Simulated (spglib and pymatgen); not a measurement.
Tb6IrI10 structure problem

The cell below is in an arbitrary setting: basis, origin, orientation and order of atoms are not standard.

```xyz
17
Lattice="2.4707 -9.3163 0.0000 8.9807 -12.6673 9.0757 -1.2122 -3.3510 9.0757" Properties=species:S:1:pos:R:3 pbc="T T T"
I      8.0023   -20.4132    15.7124
I      4.3156   -14.4439    13.1377
I     10.5846   -21.7372    12.3190
I      2.9930   -13.7067     9.0064
I      1.6474    -4.9827     1.5952
I      3.0175    -9.6576     7.2775
I      8.0268   -16.3642    13.9835
I      6.9898   -11.6507     8.3130
I      6.7042   -15.6270     9.8523
I      2.7715    -5.7528     5.6012
Ir     4.2745   -10.3773    11.4950
Tb     2.0649   -11.0001     9.9648
Tb     4.4032    -8.2314     4.6310
Tb     5.7237   -17.3681    12.2464
Tb     8.9549   -19.0707    13.0251
Tb     5.2961   -12.7028    10.7435
Tb     7.8288   -18.4885     9.2832
```

Find the space group, the conventional cell and the occupied Wyckoff positions.

Triclinic, point group -1, Pearson symbol aP17; the primitive cell holds 17 atoms. Sites, in one of the equivalent choices of origin:

Space group P-1 (No. 2); a = 7.722 Å, b = 9.638 Å, c = 9.750 Å, α = 107.48°, β = 97.14°, γ = 104.85°

| atom | site | symmetry | x | y | z |
|---|---|---|---|---|---|
| Tb | 2i | 1 | 0.3534 | 0.1275 | 0.1686 |
| Tb | 2i | 1 | 0.9701 | 0.2794 | 0.0828 |
| Tb | 2i | 1 | 0.1154 | 0.0417 | 0.7563 |
| Ir | 1a | -1 | 0.0000 | 0.0000 | 0.0000 |
| I | 2i | 1 | 0.3549 | 0.4560 | 0.2742 |
| I | 2i | 1 | 0.7875 | 0.2628 | 0.3506 |
| I | 2i | 1 | 0.4517 | 0.8133 | 0.0908 |
| I | 2i | 1 | 0.2645 | 0.0899 | 0.4647 |
| I | 2i | 1 | 0.0851 | 0.3714 | 0.8190 |

Coordinates from mp-1105727 of the Materials Project (computed, not measured). By spglib and pymatgen, symprec 0.01 Å.
